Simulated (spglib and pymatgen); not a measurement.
HoAlFe: orthorhombic, a = 8.5688 Å, b = 5.3870 Å, c = 9.3802 Å, α = 90.00°, β = 90.00°, γ = 90.00°.

Q: Give the spacings of the planes (3 -2 3) and (2 -1 -1) and the angle between them.

A: d(3 -2 3) = 1.660 Å, d(2 -1 -1) = 3.158 Å, angle between normals 52.3°; both lie in the zone [591].

Q: Give the spacings of the planes (1 1 -2) and (-2 3 -1) and the angle between them.

A: d(1 1 -2) = 3.270 Å, d(-2 3 -1) = 1.631 Å, angle between normals 58.2°; both lie in the zone [111].

Q: Compute d for (-1 2 0) and (2 -1 3) and their interplanar angle.

A: d(-1 2 0) = 2.570 Å, d(2 -1 3) = 2.287 Å, angle between normals 124.4°; both lie in the zone [2 1 -1].

Structure: Materials Project mp-1223944, relaxed with DFT. Analysis: spglib and pymatgen, 0.01 Å.
